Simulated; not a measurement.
System: NaZnCl3 (cubic perovskite) (Pm-3m).

Symmetry: Pm-3m, No. 221, cubic system. The conventional cell has a = 4.774 Å, b = 4.774 Å, c = 4.774 Å, α = 90.00°, β = 90.00°, γ = 90.00°. Nearest to Na lie 12 Cl at 3.38 Å. Nearest to Zn lie 6 Cl at 2.39 Å. Nearest to Cl lie 2 Zn at 2.39 Å and 4 Na at 3.38 Å. It derives from NaCdCl3. Farther neighbours and most contacts between anions are not listed.

```
Na Zn Cl
1.0
     4.77427    0.00000    0.00000
     0.00000    4.77427    0.00000
     0.00000    0.00000    4.77427
Na Zn Cl
1 1 3
Cartesian
  0.0000 0.0000 0.0000
  2.3871 2.3871 2.3871
  2.3871 2.3871 0.0000
  2.3871 0.0000 2.3871
  0.0000 2.3871 2.3871
```

The structure was relaxed with PBEsol-D3(BJ). The runs that relaxed it are not among those shown. PAW set soft_2, made with PBE.

Gaps computed with an electronic-structure code without a self-energy: PBEsol 1.63 eV and HSE06 3.32 eV.

Question: Estimate the G0W0@PBEsol gap with 4×4×4 mesh, 324 empty bands, screening to 120 eV, default PAW files.

About 3.80 eV: on its mesh the run moves the gap from 1.63 eV by +2.17 eV. Among the scalar-relativistic levels given, HSE06 is nearest (−0.48 eV). Bands and cutoff are finite, so the gap is not at the basis limit. The miss can reach some tenths of an eV and take either sign; the mesh is an error of its own. This is the ideal cubic cell; many perovskites, halides above all, are cubic only on average, and local tilts or off-centring can widen the gap. A d shell, filled or nearly so, lies near the gap. One-shot GW converges very slowly in bands there, not always from below, and on a semilocal start the gap tends to come out low; starts rich in exact exchange can overshoot instead.

Measured cost of this study's runs, whether or not they are used above (NaZnCl3, 5 atoms, cutoff 420 eV), all on 4 threads of Arm Neoverse V1, shared host:

| run | level | k-mesh | empty bands | screening cutoff | frequencies | wall time |
| --- | --- | --- | --- | --- | --- | --- |
| SCF and bands | PBEsol | 6×6×6 | – | – | – | 2.1 s |
| G0W0 | PBEsol | 4×4×4 | 324 | 120 eV | contour deformation | 67 s |
| SCF and bands | HSE06 | 4×4×4 | – | – | – | 26 s |

[Paths, hosts, dates, memory and timing lines, banners, echoed tables and standing remarks are left out of the program output.]

[Logs are printed without paths, hosts, clocks, repeated set-up lines and the standing remarks that a program may print on its own settings, such as how far it seeks lower states.]

[Runs of the session that timed out or met a known fault of the program may be left out.]

[Cells called generated may have been cut or substituted from an entry of the Crystallography Open Database or the Materials Project.]

[Hosts, paths, dates, database ids (printed as entryN), source tags and the programs' standing remarks are cut or masked in the printed files.]
